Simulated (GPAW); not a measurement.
# Work function of O/Al(100) at several levels

Wanted: work functions and dipole of O/Al(100), with the cost of each level.

Main program and level: GPAW 26.7.0; GPAW, PAW setups; slab in vacuum, relaxation, in the first sound run; inputs show where later runs differ.

## Step 1: Set-up

The cell holds 5 atoms: 4 Al and 1 O. Its edges and angles: a = 2.864 Å, b = 2.864 Å, c = 22.575 Å, α = 90.0°, β = 90.0°, γ = 90.0°. Vacuum lies along c.

## Step 2: Relaxation

Forces are removed first; all later runs use this geometry. The lowest 2 atoms are held at bulk positions and keep their forces.

run.py reads:

```python
import json
import numpy as np
from ase import Atoms
from ase.constraints import FixAtoms
from ase.optimize import BFGS
from gpaw import GPAW, PW

slab = Atoms(
    ['Al', 'Al', 'Al', 'Al', 'O'],
    positions=[
        [1.43189, 1.43189, 8.00000],
        [0.00000, 0.00000, 10.02500],
        [1.43189, 1.43189, 12.05000],
        [0.00000, 0.00000, 14.07500],
        [1.43189, 1.43189, 14.57500]],
    cell=[[2.86378, 0.0, 0.0], [0.0, 2.86378, 0.0], [0.0, 0.0, 22.575]],
    pbc=[True, True, False])

slab.calc = GPAW(mode=PW(500), xc='PBE', kpts={'size': (11, 11, 1), 'gamma': True},
                 occupations={'name': 'fermi-dirac', 'width': 0.1}, nbands='200%',
                 convergence={'density': 1e-05}, maxiter=200,
                 poissonsolver={'dipolelayer': 'xy'},
                 symmetry={'tolerance': 1e-3, 'extra_ids': [1, 1, 0, 0, 0]}, txt='slab.txt')
result = {}
slab.set_constraint(FixAtoms([0, 1]))
path = []
opt = BFGS(slab, maxstep=0.2)
opt.attach(lambda: path.append((slab.get_potential_energy(), slab.positions.tolist(), slab.get_forces().tolist())))
result['relaxed'] = bool(opt.run(fmax=0.03, steps=40))
result['path'] = path
energy = slab.get_potential_energy()
fermi = slab.calc.get_fermi_level()
v = slab.calc.get_electrostatic_potential().mean((0, 1)) - fermi
n = slab.calc.get_pseudo_density().mean((0, 1))
L = slab.cell[2, 2]
z = np.arange(len(v)) * L / len(v)
low, high = slab.positions[:, 2].min(), slab.positions[:, 2].max()
below, above = np.interp([low - 5.8, high + 5.8], z, v)
slopes = [np.interp(x, z, np.gradient(v, z)) for x in (low - 5.8, high + 5.8)]
eps = np.array([[slab.calc.get_eigenvalues(k, s) for k in range(len(slab.calc.get_ibz_k_points()))]
                for s in range(slab.calc.get_number_of_spins())]) - fermi
top, bottom = eps[eps < 0].max(), eps[eps > 0].min()
dipole = slab.get_dipole_moment()[2]
print(f'energy {energy:.4f} eV, Fermi level {fermi:.4f} eV, dipole {dipole:.5f} e A')
print(f'potential 5.8 A off the faces, from the Fermi level: lower {below:.4f} eV, upper {above:.4f} eV')
print(f'slope of the potential there: lower {slopes[0]:.5f}, upper {slopes[1]:.5f} eV/A')
print(f'nearest levels on the mesh: {top:.4f} and {bottom:.4f} eV')
print('magnetic moment', round(slab.get_magnetic_moment(), 3))
result.update(energy=energy, fermi=fermi, dipole=dipole, below=below, above=above, slopes=slopes, edges=[top, bottom],
              z=z.tolist(), v=v.tolist(), n=n.tolist(), positions=slab.positions.tolist(),
              forces=slab.get_forces(apply_constraint=False).tolist(), moments=slab.get_magnetic_moments().tolist())
json.dump(result, open('result.json', 'w'))
```

Launch:

```sh
$ OMP_NUM_THREADS=1 OPENBLAS_NUM_THREADS=1 python run.py
```

The log of the run:

```text
Step          Energy          fmax
BFGS:    0      -22.201966        1.000650
BFGS:    1      -22.220665        0.878719
BFGS:    2      -22.271131        0.685078
BFGS:    3      -22.277688        0.469008
BFGS:    4      -22.283585        0.305776
BFGS:    5      -22.292790        0.247716
BFGS:    6      -22.296087        0.210510
BFGS:    7      -22.298099        0.233220
BFGS:    8      -22.301063        0.280866
BFGS:    9      -22.310240        0.345483
BFGS:   10      -22.304457        0.431877
BFGS:   11      -22.318909        0.330158
BFGS:   12      -22.300991        0.276397
BFGS:   13      -22.328136        0.152820
BFGS:   14      -22.330521        0.141983
BFGS:   15      -22.332430        0.077045
BFGS:   16      -22.333236        0.001388
energy -22.3048 eV, Fermi level 0.3668 eV, dipole 0.02219 e A
potential 5.8 A off the faces, from the Fermi level: lower 4.4005 eV, upper 3.9200 eV
slope of the potential there: lower 0.00061, upper 0.00046 eV/A
nearest levels on the mesh: -0.0365 and 0.0148 eV
magnetic moment 0.0
```

Wall time 9.2 min (1 thread of Arm Neoverse V1, shared host); peak memory 0.22 GiB.

Relaxation path:

| step | energy less that of the first step (eV) | largest force (eV/Å) |
| --- | --- | --- |
| 1 | 0.0000 | 1.0007 |
| 2 | -0.0190 | 0.8787 |
| 3 | -0.0706 | 0.6851 |
| 4 | -0.0770 | 0.4690 |
| 5 | -0.0828 | 0.3058 |
| 6 | -0.0917 | 0.2477 |
| 7 | -0.0949 | 0.2105 |
| 8 | -0.0968 | 0.2332 |
| 9 | -0.0996 | 0.2809 |
| 10 | -0.1081 | 0.3455 |
| 11 | -0.1005 | 0.4319 |
| 12 | -0.1153 | 0.3302 |
| 13 | -0.0991 | 0.2764 |
| 14 | -0.1248 | 0.1528 |
| 15 | -0.1266 | 0.1420 |
| 16 | -0.1284 | 0.0770 |
| 17 | -0.1290 | 0.0014 |

The atoms that moved most (Å):

| atom | dx | dy | dz | length |
| --- | --- | --- | --- | --- |
| O5 | 0.000 | 0.000 | 0.321 | 0.321 |
| Al4 | 0.000 | 0.000 | 0.237 | 0.237 |
| Al3 | 0.000 | 0.000 | 0.014 | 0.014 |

Final coordinates:

```xyz
5
Lattice="2.8638 0.0000 0.0000 0.0000 2.8638 0.0000 0.0000 0.0000 22.5750" Properties=species:S:1:pos:R:3
Al    1.4319    1.4319    8.0000
Al    0.0000    0.0000   10.0250
Al    1.4319    1.4319   12.0644
Al    0.0000    0.0000   14.3118
O     1.4319    1.4319   14.8957
```

Numbers from this step:

```
dipole along the normal                    : 0.02219 e·Å
levels nearest the Fermi level on the mesh : -0.03654, 0.01483 eV from the Fermi level
upper work function                        : 3.920 eV
lower work function                        : 4.400 eV
```

The electrostatic potential energy of an electron (without an applied field's), less the Fermi level, planar mean oscillates, so the rows of the table below give means over windows of 1 Å about each position, cut where the curve ends. Its maxima inside the range that stand out by 2 % of the span (Å: eV): 9.0: -1.89, 11.0: -1.77, 13.2: -0.684. Its minima: 8.0: -13.2, 10.1: -13.3, 12.0: -13.2, 14.8: -18.5.

The electrostatic potential energy of an electron (without an applied field's), less the Fermi level, planar mean by z; means over each step:

z (Å), electrostatic potential energy of an electron (without an applied field's), less the Fermi level, planar mean (eV) and a bar from the least value:
```
        0        4.3 ##############################
        1        4.4 ##############################
        2        4.4 ##############################
        3        4.4 ##############################
        4        4.4 ##############################
        5        4.4 ##############################
        6        4.0 #############################
        7        0.0 ######################
        8      -10.4 ###
        9       -3.4 ################
       10      -10.6 ###
       11       -3.3 ################
       12      -10.4 ###
       13       -2.4 ##################
       14      -10.5 ###
       15      -11.9 
       16        2.7 ###########################
       17        3.9 #############################
       18        3.9 #############################
       19        3.9 #############################
       20        3.9 #############################
       21        3.9 #############################
       22        3.9 #############################
```

The pseudo valence density, planar mean oscillates, so the rows of the table below give means over windows of 1 Å about each position, cut where the curve ends. Its maxima inside the range that stand out by 2 % of the span (Å: e/Å³): 7.5: 0.161, 9.4: 0.199, 10.7: 0.198, 14.9: 0.944. Its minima: 7.9: 0.131, 10.0: 0.132, 12.0: 0.127.

Table of pseudo valence density, planar mean by z; means over each step:

z (Å), pseudo valence density, planar mean (e/Å³) and a bar:
```
        4      0.000 
        5      0.001 
        6      0.015 #
        7      0.095 ####
        8      0.155 #######
        9      0.196 ########
       10      0.163 #######
       11      0.196 ########
       12      0.159 #######
       13      0.176 ########
       14      0.260 ###########
       15      0.696 ##############################
       16      0.080 ###
       17      0.003 
       18      0.000 
       19      0.000
```

The relaxation lowered the energy of the cell by 0.129 eV (energies extrapolated to zero smearing; the optimiser's log prints free energies). The largest force left on a free atom is 0.0014 eV/Å.

## Step 3: The slab's potential

The work function is the vacuum plateau of the electrostatic potential less the Fermi level; a dipole layer lets the two faces have plateaus of their own.

This step: GPAW, PAW setups; slab in vacuum (GPAW 26.7.0).

run.py, as its differences from that of step 2:

```diff
@@ -3,4 +3,2 @@
 from ase import Atoms
-from ase.constraints import FixAtoms
-from ase.optimize import BFGS
 from gpaw import GPAW, PW
@@ -12,5 +10,5 @@
         [0.00000, 0.00000, 10.02500],
-        [1.43189, 1.43189, 12.05000],
-        [0.00000, 0.00000, 14.07500],
-        [1.43189, 1.43189, 14.57500]],
+        [1.43189, 1.43189, 12.06437],
+        [-0.00000, 0.00000, 14.31180],
+        [1.43189, 1.43189, 14.89568]],
     cell=[[2.86378, 0.0, 0.0], [0.0, 2.86378, 0.0], [0.0, 0.0, 22.575]],
@@ -22,10 +20,4 @@
                  poissonsolver={'dipolelayer': 'xy'},
-                 symmetry={'tolerance': 1e-3, 'extra_ids': [1, 1, 0, 0, 0]}, txt='slab.txt')
+                 symmetry={'tolerance': 1e-3}, txt='slab.txt')
 result = {}
-slab.set_constraint(FixAtoms([0, 1]))
-path = []
-opt = BFGS(slab, maxstep=0.2)
-opt.attach(lambda: path.append((slab.get_potential_energy(), slab.positions.tolist(), slab.get_forces().tolist())))
-result['relaxed'] = bool(opt.run(fmax=0.03, steps=40))
-result['path'] = path
 energy = slab.get_potential_energy()
```

The log of the run:

```text
energy -22.3048 eV, Fermi level 0.3667 eV, dipole 0.02218 e A
potential 5.8 A off the faces, from the Fermi level: lower 4.4005 eV, upper 3.9201 eV
slope of the potential there: lower 0.00061, upper 0.00046 eV/A
nearest levels on the mesh: -0.0365 and 0.0148 eV
magnetic moment 0.0
```

The job ended after 31 s (1 thread; peak memory 0.21 GiB).

This step gave:

```yaml
dipole_along_the_normal: 0.02218 e·Å
lower_work_function: 4.401 eV
```

The electrostatic potential energy of an electron (without an applied field's), less the Fermi level, planar mean oscillates, so the rows of the table below give means over windows of 1 Å about each position, cut where the curve ends. Its maxima inside the range that stand out by 2 % of the span (Å: eV): 9.0: -1.89, 11.0: -1.77, 13.2: -0.684. Its minima: 8.0: -13.2, 10.1: -13.3, 12.0: -13.2, 14.8: -18.5.

Electrostatic potential energy of an electron (without an applied field's), less the Fermi level, planar mean against z; means over each step:

| z (Å) | electrostatic potential energy of an electron (without an applied field's), less the Fermi level, planar mean (eV) |
| --- | --- |
| 0 | 4.31 |
| 1 | 4.40 |
| 2 | 4.40 |
| 3 | 4.40 |
| 4 | 4.40 |
| 5 | 4.37 |
| 6 | 3.99 |
| 7 | -0.00856 |
| 8 | -10.4 |
| 9 | -3.39 |
| 10 | -10.6 |
| 11 | -3.30 |
| 12 | -10.4 |
| 13 | -2.40 |
| 14 | -10.5 |
| 15 | -11.9 |
| 16 | 2.68 |
| 17 | 3.86 |
| 18 | 3.91 |
| 19 | 3.92 |
| 20 | 3.92 |
| 21 | 3.92 |
| 22 | 3.95 |

Table of pseudo valence density, planar mean by z:

z (Å), pseudo valence density, planar mean (e/Å³) and a bar:
```
      4.0      0.000 
      4.5      0.000 
      5.0      0.001 
      5.5      0.003 
      6.0      0.011 
      6.5      0.037 #
      7.0      0.092 ###
      7.5      0.159 #####
      8.0      0.133 #####
      8.5      0.195 #######
      9.0      0.195 #######
      9.5      0.195 #######
     10.0      0.134 #####
     10.5      0.191 #######
     11.0      0.196 #######
     11.5      0.195 #######
     12.0      0.132 #####
     12.5      0.179 ######
     13.0      0.174 ######
     13.5      0.171 ######
     14.0      0.208 #######
     14.5      0.573 ####################
     15.0      0.873 ##############################
     15.5      0.277 ##########
     16.0      0.046 ##
     16.5      0.009 
     17.0      0.002 
     17.5      0.000 
     18.0      0.000 
     18.5      0.000
```

Force by atom:

| atom | x (eV/Å) | y (eV/Å) | z (eV/Å) | size |
| --- | --- | --- | --- | --- |
| Al1 | 0.0000 | 0.0000 | -0.0607 | 0.0607 |
| Al2 | 0.0000 | 0.0000 | 0.0170 | 0.0170 |
| Al3 | 0.0000 | 0.0000 | 0.0015 | 0.0015 |
| Al4 | 0.0000 | 0.0000 | 0.0009 | 0.0009 |
| O5 | 0.0000 | 0.0000 | 0.0002 | 0.0002 |

The potential is flat to 6.1e-4 eV/Å where it is read, so the vacuum is wide enough.

## Step 4: Self-consistent run: xc = "revPBE"

The same geometry under revPBE, to see how far the functional moves the levels against the vacuum.

run.py, as its differences from that of step 3:

```diff
@@ -16,3 +16,3 @@
 
-slab.calc = GPAW(mode=PW(500), xc='PBE', kpts={'size': (11, 11, 1), 'gamma': True},
+slab.calc = GPAW(mode=PW(500), xc='revPBE', kpts={'size': (11, 11, 1), 'gamma': True},
                  occupations={'name': 'fermi-dirac', 'width': 0.1}, nbands='200%',
```

The log of the run:

```text
energy -21.1706 eV, Fermi level 0.4793 eV, dipole 0.02782 e A
potential 5.8 A off the faces, from the Fermi level: lower 4.3376 eV, upper 3.7327 eV
slope of the potential there: lower 0.00061, upper 0.00046 eV/A
nearest levels on the mesh: -0.0091 and 0.0072 eV
magnetic moment 0.0
```

Elapsed: 31 s, on 1 thread; peak memory 0.21 GiB.

This step gave:

* dipole along the normal: 0.02782 e·Å
* levels nearest the Fermi level on the mesh: -0.009146, 0.007177 eV from the Fermi level
* upper work function: 3.733 eV
* lower work function: 4.338 eV

Electrostatic potential energy of an electron (without an applied field's), less the Fermi level, planar mean against z:

z (Å), electrostatic potential energy of an electron (without an applied field's), less the Fermi level, planar mean (eV) and a bar from the least value:
```
      0.0        4.0 ##############################
      0.5        4.3 ##############################
      1.0        4.3 ##############################
      1.5        4.3 ##############################
      2.0        4.3 ##############################
      2.5        4.3 ##############################
      3.0        4.3 ##############################
      3.5        4.3 ##############################
      4.0        4.3 ##############################
      4.5        4.3 ##############################
      5.0        4.3 ##############################
      5.5        4.3 ##############################
      6.0        4.0 ##############################
      6.5        3.2 ############################
      7.0        0.6 #########################
      7.5       -6.1 ###############
      8.0      -13.2 #####
      8.5       -6.5 ###############
      9.0       -2.0 #####################
      9.5       -6.1 ###############
     10.0      -13.3 #####
     10.5       -7.0 ##############
     11.0       -1.9 #####################
     11.5       -5.5 ################
     12.0      -13.1 #####
     12.5       -7.4 #############
     13.0       -1.1 ######################
     13.5       -2.6 ####################
     14.0      -11.1 ########
     14.5      -17.0 
     15.0      -15.0 ###
     15.5       -0.4 #######################
     16.0        2.9 ############################
     16.5        3.6 #############################
     17.0        3.7 #############################
     17.5        3.7 #############################
     18.0        3.7 #############################
     18.5        3.7 #############################
     19.0        3.7 #############################
     19.5        3.7 #############################
     20.0        3.7 #############################
     20.5        3.7 #############################
     21.0        3.7 #############################
     21.5        3.7 #############################
     22.0        3.7 #############################
```

The pseudo valence density, planar mean oscillates, so the rows of the table below give means over windows of 1 Å about each position, cut where the curve ends. Its maxima inside the range that stand out by 2 % of the span (Å: e/Å³): 7.5: 0.161, 9.4: 0.199, 10.7: 0.198, 14.9: 0.943. Its minima: 7.9: 0.131, 10.0: 0.132, 12.0: 0.127.

Pseudo valence density, planar mean against z; means over each step:

| z (Å) | pseudo valence density, planar mean (e/Å³) |
| --- | --- |
| 4 | 9.0e-5 |
| 5 | 0.00120 |
| 6 | 0.0145 |
| 7 | 0.0952 |
| 8 | 0.154 |
| 9 | 0.197 |
| 10 | 0.163 |
| 11 | 0.196 |
| 12 | 0.159 |
| 13 | 0.176 |
| 14 | 0.260 |
| 15 | 0.696 |
| 16 | 0.0800 |
| 17 | 0.00286 |
| 18 | 1.5e-4 |
| 19 | 1.1e-5 |

Force by atom:

| atom | x (eV/Å) | y (eV/Å) | z (eV/Å) | size |
| --- | --- | --- | --- | --- |
| Al1 | 0.000 | 0.000 | -0.121 | 0.121 |
| Al2 | 0.000 | 0.000 | 0.018 | 0.018 |
| Al3 | 0.000 | 0.000 | 0.007 | 0.007 |
| Al4 | 0.000 | 0.000 | -0.114 | 0.114 |
| O5 | 0.000 | 0.000 | 0.157 | 0.157 |

The upper face's work function is 3.733 eV, against 3.920 eV in the first plane-wave PBE run at this geometry.

## Step 5: Self-consistent run: xc = "RPBE"

The same geometry under RPBE, to see how far the functional moves the levels against the vacuum.

run.py, as its differences from that of step 4:

```diff
@@ -16,3 +16,3 @@
 
-slab.calc = GPAW(mode=PW(500), xc='revPBE', kpts={'size': (11, 11, 1), 'gamma': True},
+slab.calc = GPAW(mode=PW(500), xc='RPBE', kpts={'size': (11, 11, 1), 'gamma': True},
                  occupations={'name': 'fermi-dirac', 'width': 0.1}, nbands='200%',
```

The log of the run:

```text
energy -21.0056 eV, Fermi level 0.4940 eV, dipole 0.02831 e A
potential 5.8 A off the faces, from the Fermi level: lower 4.3367 eV, upper 3.7210 eV
slope of the potential there: lower 0.00060, upper 0.00045 eV/A
nearest levels on the mesh: -0.0029 and 0.0059 eV
magnetic moment 0.0
```

Wall time 34 s (1 thread); peak memory 0.21 GiB.

Numbers from this step:

```
dipole along the normal                    : 0.02831 e·Å
levels nearest the Fermi level on the mesh : -0.002912, 0.005885 eV from the Fermi level
upper work function                        : 3.721 eV
lower work function                        : 4.337 eV
```

The electrostatic potential energy of an electron (without an applied field's), less the Fermi level, planar mean oscillates, so the rows of the table below give means over windows of 1 Å about each position, cut where the curve ends. Its maxima inside the range that stand out by 2 % of the span (Å: eV): 9.0: -1.98, 11.0: -1.87, 13.2: -0.779. Its minima: 8.0: -13.3, 10.1: -13.4, 12.0: -13.3, 14.8: -18.7.

The electrostatic potential energy of an electron (without an applied field's), less the Fermi level, planar mean by z; means over each step:

| z (Å) | electrostatic potential energy of an electron (without an applied field's), less the Fermi level, planar mean (eV) |
| --- | --- |
| 0 | 4.22 |
| 1 | 4.34 |
| 2 | 4.34 |
| 3 | 4.34 |
| 4 | 4.33 |
| 5 | 4.30 |
| 6 | 3.92 |
| 7 | -0.0762 |
| 8 | -10.5 |
| 9 | -3.49 |
| 10 | -10.7 |
| 11 | -3.40 |
| 12 | -10.5 |
| 13 | -2.50 |
| 14 | -10.7 |
| 15 | -12.1 |
| 16 | 2.48 |
| 17 | 3.66 |
| 18 | 3.71 |
| 19 | 3.72 |
| 20 | 3.72 |
| 21 | 3.72 |
| 22 | 3.76 |

The upper face's work function is 3.721 eV, against 3.920 eV in the first plane-wave PBE run at this geometry.

## Step 6: Self-consistent run: xc = "vdW-DF2"

The same geometry under vdW-DF2, to see how far the functional moves the levels against the vacuum (the van der Waals functionals take revPBE setups).

run.py, as its differences from that of step 5:

```diff
@@ -16,3 +16,3 @@
 
-slab.calc = GPAW(mode=PW(500), xc='RPBE', kpts={'size': (11, 11, 1), 'gamma': True},
+slab.calc = GPAW(mode=PW(500), xc='vdW-DF2', kpts={'size': (11, 11, 1), 'gamma': True},
                  occupations={'name': 'fermi-dirac', 'width': 0.1}, nbands='200%',
```

The log of the run:

```text
energy -119.3476 eV, Fermi level 0.1433 eV, dipole 0.00529 e A
potential 5.8 A off the faces, from the Fermi level: lower 4.5631 eV, upper 4.4553 eV
slope of the potential there: lower 0.00049, upper 0.00057 eV/A
nearest levels on the mesh: -0.0426 and 0.0091 eV
magnetic moment 0.0
```

Run time: 70 s. Hardware: 1 thread; peak memory 0.35 GiB.

Numbers from this step:

| Quantity | Value |
| --- | --- |
| dipole along the normal | 0.005295 e·Å |
| levels nearest the Fermi level on the mesh | -0.04255, 0.009083 eV from the Fermi level |
| upper work function | 4.455 eV |
| lower work function | 4.563 eV |

The electrostatic potential energy of an electron (without an applied field's), less the Fermi level, planar mean oscillates, so the rows of the table below give means over windows of 1 Å about each position, cut where the curve ends. Its maxima inside the range that stand out by 2 % of the span (Å: eV): 9.0: -1.89, 11.0: -1.77, 13.2: -0.726. Its minima: 8.0: -13.1, 10.1: -13.2, 12.0: -13.2, 14.8: -18.2.

Electrostatic potential energy of an electron (without an applied field's), less the Fermi level, planar mean against z; means over each step:

| z (Å) | electrostatic potential energy of an electron (without an applied field's), less the Fermi level, planar mean (eV) |
| --- | --- |
| 0 | 4.54 |
| 1 | 4.56 |
| 2 | 4.56 |
| 3 | 4.56 |
| 4 | 4.56 |
| 5 | 4.52 |
| 6 | 4.08 |
| 7 | 0.0409 |
| 8 | -10.3 |
| 9 | -3.38 |
| 10 | -10.5 |
| 11 | -3.29 |
| 12 | -10.4 |
| 13 | -2.42 |
| 14 | -10.5 |
| 15 | -11.7 |
| 16 | 3.09 |
| 17 | 4.37 |
| 18 | 4.45 |
| 19 | 4.45 |
| 20 | 4.45 |
| 21 | 4.46 |
| 22 | 4.46 |

The upper face's work function is 4.455 eV, against 3.920 eV in the first plane-wave PBE run at this geometry.

[end of part 1 of 2]

[Logs are printed without paths, hosts, clocks, repeated set-up lines and the standing remarks that a program may print on its own settings, such as how far it seeks lower states.]

[Hosts, paths, dates, database ids (printed as entryN), source tags and the programs' standing remarks are cut or masked in the printed files.]
